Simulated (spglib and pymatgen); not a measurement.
**BaSm2CuO5 structure problem**

Space group Pnma (No. 62); a = 12.4753 Å, b = 5.8052 Å, c = 7.3855 Å, α = 90.00°, β = 90.00°, γ = 90.00°

```json
[
 {"atom": "Ba", "site": "4c", "symmetry": ".m.", "x": "0.0938", "y": "0.7500", "z": "0.0684"},
 {"atom": "Sm", "site": "4c", "symmetry": ".m.", "x": "0.0742", "y": "0.2500", "z": "0.3952"},
 {"atom": "Sm", "site": "4c", "symmetry": ".m.", "x": "0.2873", "y": "0.2500", "z": "0.1117"},
 {"atom": "Cu", "site": "4c", "symmetry": ".m.", "x": "0.1610", "y": "0.2500", "z": "0.7813"},
 {"atom": "O", "site": "4c", "symmetry": ".m.", "x": "0.0979", "y": "0.2500", "z": "0.0786"},
 {"atom": "O", "site": "8d", "symmetry": "1", "x": "0.2279", "y": "0.5068", "z": "0.3505"},
 {"atom": "O", "site": "8d", "symmetry": "1", "x": "0.0678", "y": "0.0098", "z": "0.6652"}
]
```

Treat the ions as point charges Ba +2, Sm +3, Cu +2, O -2: what are the Madelung potentials and the lattice sum per formula unit?

Ewald energy -235.64 eV per BaSm2CuO5 (-22736 kJ/mol). Potentials: Ba (4c) -17.96 V, Sm (4c at 0.074, 0.250, 0.395) -29.99 V, Sm (4c at 0.287, 0.250, 0.112) -29.36 V, Cu (4c) -24.74 V, O (4c) 19.53 V, O (8d at 0.228, 0.507, 0.351) 21.29 V, O (8d at 0.068, 0.010, 0.665) 20.91 V (zero of potential: the cell average). This is the point-charge term alone, without repulsion, polarisation or covalency.

Structure: Materials Project mp-21568, relaxed with DFT. (spglib and pymatgen; tolerance 0.01 Å.)
